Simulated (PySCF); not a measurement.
Si(H)(F)(vinyl)(NH2) (C2H6FNSi), SMILES C([SiH](N)F)=C. Geometry: PBE-D3(BJ)/def2-SVP. The structure was generated by enumeration, and PubChem lists no compound with its InChIKey, so it may never have been made. The values are those of a single conformer.

These are PySCF with PBE-D3(BJ)/def2-SVP values and carry that method's errors.

Harmonic wavenumbers (cm⁻¹): 88, 164, 214, 280, 322, 402, 405, 504, 649, 712, 793, 851, 873, 912, 961, 973, 1010, 1230, 1366, 1490, 1621, 2195, 3051, 3073, 3148, 3494, 3592. Rotational constants (GHz): 5.773, 3.015, 2.252; symmetry number 1.

### Question
Work out the zero-point energy and the ideal-gas rigid-rotor harmonic-oscillator thermochemistry at 298.15 K and 1 atm.

### Answer
ZPE = ½ Σ hcν = ½ × 34375 cm⁻¹ = 205.61 kJ/mol. H − E(el) = 226.65 kJ/mol. Entropy in J/(mol K): translation 165.03, rotation 110.91, vibration 64.04, total 339.98. G − E(el) = 125.28 kJ/mol. Cp = 111.89 J/(mol K). Modes under 150 cm⁻¹ make the vibrational entropy uncertain.
